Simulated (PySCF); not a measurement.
Gas-phase reaction: SiCl3NH2 + SiHCl3 → Si2N + 3 H + 3 Cl2

Method: PySCF energies plus ideal-gas RRHO corrections (1 bar). † marks an energy on the PBE0/def2-TZVP geometry and frequencies; other levels use their own. 6-31G* has spherical d functions here. Open shells (unrestricted): Si2N (multiplicity 2), H (multiplicity 2); the rest are closed-shell singlets. Spin-orbit splitting is ignored; it lowers the true energy and changes the entropy of Si2N. B3LYP is the form with VWN-RPA correlation. SiCl3NH2: computed as isolated molecules; such fragments, hydroxides, amides, oligomers or adducts are transient or little studied in the gas.

B3LYP/6-31G* gives ΔH°(298 K) = 2030 kJ.

### Question
What do BLYP/def2-TZVP†, M06-2X/def2-TZVP†, PBE/def2-SVP give?

### Answer
BLYP/def2-TZVP†: 1936 kJ; M06-2X/def2-TZVP†: 2118 kJ; PBE/def2-SVP: 2039 kJ. For scale, ΔH°(298 K) is 2030 kJ at this level, 2137 kJ at ωB97M-V/def2-TZVP†, and runs from 1936 to 2193 kJ over the 14 levels computed († marks an energy on the PBE0/def2-TZVP geometry).
